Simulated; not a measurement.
# Ti2NOF MXene monolayer in a perpendicular field

Aim: how the Ti2NOF MXene monolayer screens a field along its normal, and what the field does to its bands. A positive field points along +c.

Method: plane-wave DFT, PBE-D3(BJ), built-in PAW (set soft_1); PAW set soft_1.

This is a report of a sequence of runs, with most program output left out.

## 1. The starting structure

The cell holds 5 atoms: 1 F, 2 Ti, 1 N and 1 O. Cell: a = 3.029 Å, b = 3.029 Å, c = 40.044 Å, α = 90.0°, β = 90.0°, γ = 120.0°. Vacuum lies along c.

## 2. Relaxing the slab

The starting cell is a guess, so the in-plane lattice and the atoms are relaxed first, with the slab cut off from its images along the normal.

Contents of input.yaml:

```yaml
crystal:
  lattice:
    - [3.02874, 0.0, 0.0]
    - [-1.51437, 2.6229657815, 0.0]
    - [0.0, 0.0, 40.0441138032]
  atoms:
    - { symbol: F, position: [0.3333333333, 0.6666666667, 0.4432611516] }
    - { symbol: Ti, position: [0.6666666667, 0.3333333333, 0.4680121807], spin: 1.0 }
    - { symbol: "N", position: [0.0, 0.0, 0.4978557706] }
    - { symbol: Ti, position: [0.3333333333, 0.6666666667, 0.5276993605], spin: 1.0 }
    - { symbol: O, position: [0.6666666667, 0.3333333333, 0.5567388484] }
  periodic: [true, true, false]
magnetization:
  spin_polarized: true
kpoints:
  mp_grid: { grid: [12, 12, 1] }
hamiltonian:
  xc: pbe
  dispersion: d3bj
  pseudopotentials: { kind: paw, paw: { folder: soft_1 } }
scf:
  occupations: { method: fermi_dirac, width: 0.05 }
  convergence: { dr2_threshold: 1.0e-09 }
relax:
  f_tol: 0.004
  max_steps: 90
  cell: {}
output:
  write_potential: true
  write_density: true
  volumetric_format: npy
```

On the command line:

```sh
$ dft run input.yaml --threads 2 --pin off --max-ram 3072MiB --backend cpu --events-out ev --progress --plain --runs-dir out
```

Elapsed: 3.8 min, on 2 threads of Arm Neoverse V1, shared host; peak memory 0.7 GiB; 7.6 min of CPU time.

Step by step:

| step | energy less that of the first step (eV) | largest force component (eV/Å) | volume (Å³) |
| --- | --- | --- | --- |
| 1 | 0.0000 | 3.7580 | 318.12 |
| 2 | -0.7700 | 1.4128 | 313.11 |
| 3 | -0.8530 | 0.3234 | 304.06 |
| 4 | -0.8603 | 0.0675 | 307.56 |
| 5 | -0.8605 | 0.0236 | 307.84 |
| 6 | -0.8605 | 0.0040 | 307.82 |
| 7 | -0.8605 | 0.0003 | 307.82 |
| 8* | -0.8570 | 0.0006 | 307.82 |
| 9 | -0.8571 | 0.0004 | 307.61 |
| 10* | -0.8570 | 0.0004 | 307.61 |

Relaxation steps marked * repeat the geometry before them on a plane-wave basis chosen anew for their cell, so energy and pressure can jump there.

The run keeps the 6 symmetry operations that it works with, so distortions that break them were not tested.

| cell as run | before | after | change |
| --- | --- | --- | --- |
| a (Å) | 3.029 | 2.978 | -1.7 % |
| b (Å) | 3.029 | 2.978 | -1.7 % |

The atoms that moved most (Å, along periodic axes as changes of fractional coordinates times the final cell, across vacuum about the mean position):

| atom | dx | dy | dz | length |
| --- | --- | --- | --- | --- |
| F1 | 0.000 | 0.000 | -0.174 | 0.174 |
| Ti4 | 0.000 | 0.000 | 0.113 | 0.113 |
| Ti2 | 0.000 | 0.000 | 0.111 | 0.111 |
| O5 | 0.000 | 0.000 | -0.095 | 0.095 |
| N3 | 0.000 | 0.000 | 0.045 | 0.045 |

The relaxed structure:

```cif
data_structure
_symmetry_space_group_name_H-M 'P 1'
_symmetry_Int_Tables_number 1
_cell_length_a 2.9783
_cell_length_b 2.9783
_cell_length_c 40.0441
_cell_angle_alpha 90.000
_cell_angle_beta 90.000
_cell_angle_gamma 120.000
_cell_volume 307.61
loop_
_atom_site_label
_atom_site_type_symbol
_atom_site_fract_x
_atom_site_fract_y
_atom_site_fract_z
_atom_site_occupancy
F1 F 0.33333 0.66667 0.43891 1
Ti2 Ti 0.66667 0.33333 0.47080 1
N3 N 0.00000 0.00000 0.49897 1
Ti4 Ti 0.33333 0.66667 0.53053 1
O5 O 0.66667 0.33333 0.55436 1
```

This step gave:

```yaml
energy_at_zero_smearing: -6767.1486 eV
```

The lattice constant a goes from 3.029 to 2.978 Å.

## 3. Atoms held, field 0

A sawtooth potential applies the field, turning back in the middle of the vacuum. With the dipole correction the typed value is the field outside the slab. The induced dipole is small, so the SCF threshold is tight.

The cell differs from the one that the last finished run ended in (c 40.044 → 22.623 Å).

Contents of input.yaml:

```yaml
crystal:
  lattice:
    - [2.978257931, 0.0, 0.0]
    - [-1.4891289655, 2.5792470273, 0.0]
    - [0.0, 0.0, 22.6230707547]
  atoms:
    - { symbol: F, position: [0.3333333333, 0.6666666667, 0.3978239779] }
    - { symbol: Ti, position: [0.6666666667, 0.3333333333, 0.4542607808] }
    - { symbol: "N", position: [0.0, 0.0, 0.5041288278] }
    - { symbol: Ti, position: [0.3333333333, 0.6666666667, 0.5599870073] }
    - { symbol: O, position: [0.6666666667, 0.3333333333, 0.6021760221] }
kpoints:
  mp_grid: { grid: [18, 18, 1] }
  band_path:
    path: [[0, 0, 0], [0.5, 0, 0], [0.33333333, 0.33333333, 0], [0, 0, 0]]
    npoints: 16
hamiltonian:
  xc: pbe
  dispersion: d3bj
  pseudopotentials: { kind: paw, paw: { folder: soft_1 } }
scf:
  occupations: { method: fermi_dirac, width: 0.02585 }
  convergence: { dr2_threshold: 1.0e-10 }
efield:
  axis: 3
  dipole_correction: true
  ramp_position: 0.97
  ramp_width: 0.06
  amplitude: 0
output:
  dos: { projected: true, e_range: [-6, 5] }
  write_potential: true
  write_density: true
  volumetric_format: npy
  elf: true
```

It took 24 s on 2 threads; peak memory 0.48 GiB.

This step gave:

- energy at zero smearing: -6767.1547 eV
- work function, upper face: 6.030 eV
- work function, lower face: 4.528 eV
- dipole along the normal: -0.06377 e·Å
- step between the vacuum levels: 1.502 eV

Running mean over a fixed 2.7 Å (it still follows the layers) of the planar mean; the ramp of the sawtooth is left out. Table of electron's electrostatic potential energy less the Fermi level by z:

| z (Å) | electron's electrostatic potential energy less the Fermi level (eV) |
| --- | --- |
| 3.0 | 4.53 |
| 3.5 | 4.53 |
| 4.0 | 4.53 |
| 4.5 | 4.53 |
| 5.0 | 4.53 |
| 5.5 | 4.53 |
| 6.0 | 4.52 |
| 6.5 | 4.51 |
| 7.0 | 4.36 |
| 7.5 | 3.24 |
| 8.0 | 1.07 |
| 8.5 | -1.51 |
| 9.0 | -5.00 |
| 9.5 | -8.26 |
| 10.0 | -10.4 |
| 10.5 | -11.0 |
| 11.0 | -11.4 |
| 11.5 | -11.7 |
| 12.0 | -11.5 |
| 12.5 | -11.0 |
| 13.0 | -9.28 |
| 13.5 | -6.65 |
| 14.0 | -3.10 |
| 14.5 | 0.652 |
| 15.0 | 3.82 |
| 15.5 | 5.59 |
| 16.0 | 5.97 |
| 16.5 | 6.02 |
| 17.0 | 6.03 |
| 17.5 | 6.03 |
| 18.0 | 6.03 |
| 18.5 | 6.03 |
| 19.0 | 6.03 |
| 19.5 | 6.03 |

The density of states has structure finer than the step of the table below, so its rows give means over 0.2 eV, whole bins alone (the curve runs from -6 to 1.61 eV). Peaks (eV: height): -5.78: 17.4, -5.28: 10.1, -5.17: 11.7, -4.04: 13.6, -3.66: 16.3, 1.14: 7.76, 1.31: 14.9.

Density of states against energy, zero at the Fermi level; means over each step:

| energy (eV) | density of states (states/eV a cell) |
| --- | --- |
| -5.8 | 8.09 |
| -5.6 | 2.44 |
| -5.4 | 2.47 |
| -5.2 | 8.69 |
| -5.0 | 2.56 |
| -4.8 | 3.12 |
| -4.6 | 1.44 |
| -4.4 | 0.387 |
| -4.2 | 2.27 |
| -4.0 | 6.40 |
| -3.8 | 4.02 |
| -3.6 | 5.79 |
| -3.4 | 3.09 |
| -3.2 | 0.451 |
| -3.0 | 0 |
| -2.8 | 0 |
| -2.6 | 0 |
| -2.4 | 0 |
| -2.2 | 0 |
| -2.0 | 0 |
| -1.8 | 0 |
| -1.6 | 0 |
| -1.4 | 0 |
| -1.2 | 0 |
| -1.0 | 1.49 |
| -0.8 | 1.79 |
| -0.6 | 1.85 |
| -0.4 | 2.39 |
| -0.2 | 1.70 |
| 0.0 | 2.06 |
| 0.2 | 1.84 |
| 0.4 | 1.99 |
| 0.6 | 2.31 |
| 0.8 | 1.73 |
| 1.0 | 1.95 |
| 1.2 | 6.06 |
| 1.4 | 7.27 |

Projected DOS per atom over height of the atomic layer and energy from the Fermi level. Layers: F Ti N Ti O from below.

Ten even steps from '_' (0.00 states/eV) to '@' (3.18 states/eV), each cell a mean:
```
__@@__@@__
__**__**__
__--__..__
__==__..__
__--__..__
__--__..__
__--__..__
__::______
__________
__________
__________
__________
__________
__________
____..__==
__..--..@@
____....@@
__________
____::..--
__..**==++
____--..::
....**--==
```
Columns: height of the atomic layer (Å) from 9 to 13.6 (not evenly spaced); rows upwards: energy from the Fermi level (eV) from -5.96 to 1.6.

Electronic bands along the path, in eV, zero at the Fermi level:

| point | band 18 | band 19 | band 20 | band 21 | band 22 | band 23 | band 24 | band 25 |
| --- | --- | --- | --- | --- | --- | --- | --- | --- |
| Γ | -3.71 | -3.33 | -3.33 | -0.05 | -0.05 | 0.41 | 1.16 | 1.16 |
| halfway | -4.79 | -3.84 | -3.46 | -0.72 | 0.70 | 0.72 | 1.29 | 1.63 |
| M | -4.61 | -4.10 | -3.84 | -1.07 | 1.11 | 1.72 | 1.93 | 2.11 |
| halfway | -5.08 | -4.15 | -3.65 | -0.57 | 1.20 | 1.22 | 1.70 | 1.96 |
| K | -5.28 | -4.08 | -3.72 | 0.38 | 0.61 | 0.98 | 1.54 | 1.80 |
| halfway | -5.02 | -4.03 | -3.43 | -0.27 | -0.10 | 1.34 | 1.54 | 1.59 |
| Γ | -3.71 | -3.33 | -3.33 | -0.05 | -0.05 | 0.41 | 1.16 | 1.16 |

ELF in the ca plane at fractional y = 0.333, with atoms of Ti and O within 0.2 Å of it. It is the smooth field of the valence electrons, not physical close to the nuclei.

Ten even steps from '0' (0.00) to '9' (0.82), each cell a mean:
```
00000000000000011113662243114899741000000000
00000000000000000027887212148889962000000000
00000000000000000038778311159659973100000000
00000000000000000026886222138989962000000000
00000000000000012212442343113788631000000000
00000000000000136641114774111133200000000000
00000000000000247752126884122000000000000000
00000000000000135631113674111244210000000000
```
Columns run along c (16.0 Å, from fractional 0.13 to 0.83 of the cell), rows up along a (3.0 Å). Atoms in or near the plane, at fractional coordinates: Ti at (0.45, 0.67), O at (0.60, 0.67).

Valence density in the ca plane at fractional y = 0.333, with atoms of Ti and O within 0.2 Å of it. It is the smooth field of the valence electrons, not physical close to the nuclei.

Ten steps, logarithmic in the rise over the least value, from '0' (0 e/Å³) to '9' (11 e/Å³), each cell a mean:
```
00000000001124664322234553100000000000000000
00000000000147986321236885200000000000000000
00000000000148997321246896310000000000000000
00000000000137886322235775200000000000000000
00000000001224554322234443100000000000000000
00000000012322223333333221000000000000000000
00000000013332223443343210000000000000000000
00000000012222233333333221000000000000000000
```
Columns run along c (16.0 Å, from fractional 0.23 to 0.93 of the cell), rows up along a (3.0 Å). Atoms in or near the plane, at fractional coordinates: Ti at (0.45, 0.67), O at (0.60, 0.67).

Electrostatic potential energy in the ca plane at fractional y = 0.333, with atoms of Ti and O within 0.2 Å of it. With pseudopotentials it is smooth inside the atoms' cores, unlike the true potential.

Values in eV, 5 rows by 16 columns, each cell a mean:
```
  5   5   5   5   5   5   4  -1 -28 -19  -2  -8 -13   6   6   6
  5   5   5   5   5   5   4  -3 -37 -29   0 -16 -32   5   6   6
  5   5   5   5   5   5   4  -1 -28 -19  -2  -7 -13   6   6   6
  5   5   5   5   5   5   5   1  -5  -3  -6 -13   2   6   6   6
  5   5   5   5   5   5   5   1  -5  -3  -6 -13   2   6   6   6
```
Columns run along c (16.0 Å, from fractional 0.07 to 0.78 of the cell; values clipped at the 3rd and 97th percentile), rows up along a (3.0 Å). Atoms in or near the plane, at fractional coordinates: Ti at (0.45, 0.67), O at (0.60, 0.67).

The work function of the upper face is 6.03 eV.

## 4. Atoms held, field 0.1 V/Å

input.yaml, as its differences from that of step 3:

```diff
@@ -26,7 +26,6 @@
   dipole_correction: true
-  ramp_position: 0.97
-  ramp_width: 0.06
-  amplitude: 0
+  ramp_position: 0.9275
+  ramp_width: 0.149
+  amplitude: 0.1
 output:
-  dos: { projected: true, e_range: [-6, 5] }
   write_potential: true
@@ -34,2 +33 @@
   volumetric_format: npy
-  elf: true
```

Wall time 24 s (2 threads); peak memory 0.46 GiB.

The dipole is -0.0413 e·Å, 0.0225 e·Å from its value without field.

## 5. Atoms held, field -0.1 V/Å

input.yaml, as its differences from that of step 4:

```diff
@@ -28,3 +28,3 @@
   ramp_width: 0.149
-  amplitude: 0.1
+  amplitude: -0.1
 output:
```

Run time: 24 s. Hardware: 2 threads; peak memory 0.45 GiB; 47 s of CPU time.

The dipole is -0.0862 e·Å, -0.0225 e·Å from its value without field.

## 6. Response, atoms held

This step: plane-wave DFT, PBE-D3(BJ), built-in PAW (set soft_1); response to a field along the normal, atoms held; PAW set soft_1.

The dipoles give the slope, and the difference of two potentials shows where the field is screened.

Numbers from this step:

```yaml
equivalent_conductor_thickness_p_eps_0ae: 5.291 Å
distance_between_the_outer_atoms: 4.623 Å
```

Dipole of the cell against applied field:

| applied field (V/Å) | dipole of the cell (e·Å) |
| --- | --- |
| -0.1000 | -0.0862 |
| 0.0000 | -0.0638 |
| 0.1000 | -0.0413 |

Local field over the applied field, running mean. From the potentials at -0.1 and 0.1 V/Å; running mean over 2.5 Å. Local field over applied field against z:

z (Å), local field over applied field and a bar:
```
      4.5       1.00 ##############################
      5.0       1.00 ##############################
      5.5       1.00 ##############################
      6.0       1.00 ##############################
      6.5       0.99 ##############################
      7.0       0.95 ############################
      7.5       0.87 ##########################
      8.0       0.74 ######################
      8.5       0.59 #################
      9.0       0.44 #############
      9.5       0.29 ########
     10.0       0.18 #####
     10.5       0.10 ##
     11.0       0.05 #
     11.5       0.02 
     12.0       0.03 
     12.5       0.06 #
     13.0       0.14 ####
     13.5       0.27 ########
     14.0       0.44 #############
     14.5       0.62 ##################
     15.0       0.78 #######################
     15.5       0.90 ###########################
     16.0       0.97 #############################
     16.5       0.99 ##############################
     17.0       1.00 ##############################
     17.5       1.00 ##############################
     18.0       1.00 ##############################
     18.5       1.00 ##############################
```

Electrons, planar mean, per unit field. The induced electron density by z:

z (Å), induced electron density (e/Å³ per V/Å) and a bar from the least value:
```
      4.5    0.00000 ###############
      5.0    0.00000 ###############
      5.5    0.00000 ###############
      6.0    0.00001 ###############
      6.5    0.00005 ###############
      7.0    0.00019 ################
      7.5    0.00069 ##################
      8.0    0.00211 ########################
      8.5    0.00336 ##############################
      9.0    0.00170 ######################
      9.5    0.00019 ################
     10.0    0.00126 ####################
     10.5    0.00122 ####################
     11.0    0.00041 #################
     11.5   -0.00009 ##############
     12.0   -0.00059 ############
     12.5   -0.00011 ##############
     13.0   -0.00035 #############
     13.5   -0.00181 ######
     14.0   -0.00312 #
     14.5   -0.00324 
     15.0   -0.00136 #########
     15.5   -0.00044 #############
     16.0   -0.00013 ##############
     16.5   -0.00003 ###############
     17.0   -0.00001 ###############
     17.5    0.00000 ###############
     18.0    0.00000 ###############
     18.5    0.00000 ###############
```

By hand: between -0.1 and 0.1 V/Å the dipole changes by 0.04492 e·Å, a slope of 0.2246 e·Å²/V. A perfect conductor of thickness t has p = ε₀AEt, so t = 180.95 × 0.2246 / 7.682 = 5.29 Å (e/ε₀ = 180.95 V·Å, A in Å²).

The induced dipole is that of a conductor 5.29 Å thick.

## 7. Results

```json
{
  "gap without field": "none",
  "work function, upper face": "6.03 eV",
  "step between the vacuum levels": "1.50 eV",
  "equivalent conductor thickness, atoms held": "5.29 Å"
}
```

In words: The induced dipole equals that of a perfect conductor 5.29 Å thick, while the outer atoms lie 4.62 Å apart. The two faces differ: the vacuum level above lies 1.50 eV higher than the one below. There is no gap over 0.03 eV, with or without the field. The first relaxation ran with spin and lost its moment, and the later runs have none; other magnetic states were not tried. The MXene's terminations sit over the metal atoms of its far layer; the site over carbon or nitrogen, which some compounds prefer, was not run.

[Logs are printed without paths, hosts, clocks, repeated set-up lines and the standing remarks that a program may print on its own settings, such as how far it seeks lower states.]

[Hosts, paths, dates, database ids (printed as entryN), source tags and the programs' standing remarks are cut or masked in the printed files.]

[Maps of the electrostatic potential energy from the program leave out the sawtooth potential of an applied field or a dipole correction, so their vacuum need not be flat; planar profiles and work functions include it.]

[The density of states shown here was stored with 400 of the rows of the run's finer table, so its peaks can read low, often by over a quarter, or be missed, and its means over a window can be off by a tenth or more.]
